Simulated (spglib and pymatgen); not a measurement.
An unreduced description of a crystal follows.

```yaml
crystal:
  lattice:
    - [-2.04598, 3.54373, 0.00000]
    - [-2.04598, 3.54373, 4.99278]
    - [2.04598, 3.54373, -4.99278]
  atoms:
    - { symbol: Al, position: [0.15630, 0.99319, 0.84504] }
    - { symbol: Al, position: [0.50623, 0.30992, 0.51171] }
    - { symbol: Al, position: [0.80637, 0.67645, 0.17838] }
    - { symbol: Cu, position: [0.99581, 0.82034, 0.51171] }
    - { symbol: Cu, position: [0.31679, 0.16603, 0.17838] }
```

Problem. What is the symmetry of this crystal? Give space group, standard cell and sites.

Solution. Trigonal, point group -3m, Pearson symbol hP5; the primitive cell holds 5 atoms. Sites, in one of the equivalent choices of origin:

Space group P-3m1 (No. 164); a = b = 4.0920 Å, c = 4.9928 Å, α = β = 90.00°, γ = 120.00°

| atom | site | symmetry | x | y | z |
|---|---|---|---|---|---|
| Al | 1a | -3m. | 0.0000 | 0.0000 | 0.0000 |
| Al | 2d | 3m. | 0.3333 | 0.6667 | 0.3499 |
| Cu | 2d | 3m. | 0.6667 | 0.3333 | 0.1605 |

Structure: Materials Project mp-10886, relaxed with DFT. By spglib and pymatgen, symprec 0.01 Å.
